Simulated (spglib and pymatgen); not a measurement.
**Ce₃(SiPd)₄: one structure**

An unreduced description of a crystal follows.

```xyz
11
Lattice="2.0493 2.1115 12.3511 4.0986 0.0000 0.0000 0.0000 4.2231 0.0000" Properties=species:S:1:pos:R:3 pbc="T T T"
Ce     3.5230     1.6038     2.0117
Ce     5.5723     5.8269    10.7511
Ce     1.4737     3.7154     7.1394
Pd     1.4737     3.7154     0.8048
Pd     1.4737     1.6038     4.5887
Pd     3.5230     3.7154     4.5625
Pd     3.5230     1.6038     8.3463
Si     3.5230     3.7154     9.5548
Si     1.4737     3.7154     3.2476
Si     3.5230     3.7154    11.9474
Si     3.5230     1.6038     5.9036
```

Q: Determine the space group and list the independent atoms.

A: Orthorhombic, point group mmm, Pearson symbol oI22; the primitive cell holds 11 atoms. Sites, in one of the equivalent choices of origin:

Space group Immm (No. 71); a = 4.0986 Å, b = 4.2231 Å, c = 24.7021 Å, α = β = γ = 90.00°

| atom | site | symmetry | x | y | z |
|---|---|---|---|---|---|
| Ce | 2a | mmm | 0.0000 | 0.0000 | 0.0000 |
| Ce | 4j | mm2 | 0.0000 | 0.5000 | 0.1462 |
| Si | 4j | mm2 | 0.5000 | 0.0000 | 0.1962 |
| Si | 4i | mm2 | 0.0000 | 0.0000 | 0.4516 |
| Pd | 4j | mm2 | 0.5000 | 0.0000 | 0.0974 |
| Pd | 4i | mm2 | 0.0000 | 0.0000 | 0.2495 |

Coordinates from mp-1103548 of the Materials Project (computed, not measured). By spglib and pymatgen, symprec 0.01 Å.
